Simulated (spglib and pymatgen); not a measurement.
Simulated powder pattern, Cu Kα, λ = 1.54184 Å (kinematic, ideal powder, no thermal factors, no anomalous dispersion; the 14 strongest lines at most, above 1 %, up to 2θ = 90°):

| 2θ (°) | I/Imax (%) |
|---|---|
| 22.65 | 2.1 |
| 23.22 | 2.4 |
| 31.80 | 2.3 |
| 39.75 | 100 |
| 44.94 | 18 |
| 46.24 | 16 |
| 47.46 | 15 |
| 66.46 | 11 |
| 67.42 | 10 |
| 68.43 | 9.7 |
| 79.37 | 13 |
| 81.25 | 12 |
| 83.04 | 11 |
| 85.67 | 11 |

Problem. Which structure gives this pattern?
(A) Ta2(PdRu)3, Pmmm (No. 47), a = 3.9264 Å, b = 4.0339 Å, c = 7.6628 Å, α = β = γ = 90.00°
(B) TaBRu, Pbam (No. 55), a = 8.9815 Å, b = 15.6100 Å, c = 3.1074 Å, α = β = γ = 90.00°
(C) Ta3Te14Pd3, P2₁/m (No. 11), a = 14.9740 Å, b = 3.7898 Å, c = 21.2555 Å, α = γ = 90.00°, β = 107.19°

Solution. A, Ta2(PdRu)3, Pmmm (No. 47), a = 3.9264 Å, b = 4.0339 Å, c = 7.6628 Å, α = β = γ = 90.00°

Other candidates: Ta3Te14Pd3, DFT-relaxed, Materials Project mp-505132; TaBRu, DFT-relaxed, Materials Project mp-1195237.

Structure: Materials Project mp-1217768, relaxed with DFT. (spglib and pymatgen; tolerance 0.01 Å.)
